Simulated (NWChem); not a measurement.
|  | SMILES | formula | geometry optimised at |
|---|---|---|---|
| A | [NH2][Ge@@H]1[N]=C[O]1 | CH4GeN2O | PBE0/def2-SVP |
| B | F[C@@H](C=O)[SiH3] | C2H5FOSi | PBE0/def2-SVP |
| C | CCOB(F)F | C2H5BF2O | PBE0/def2-SVP |
| D | CB(S)S | CH5BS2 | B3LYP/6-31G* (spherical d) |

### Question
Rank by dipole moment, lowest first, as NWChem gives it at BP86/6-31G*. Flexible species stand in one conformer each, which need not be the lowest.

### Answer
D (0.72 D), B (1.23 D), C (2.15 D), A (3.00 D)
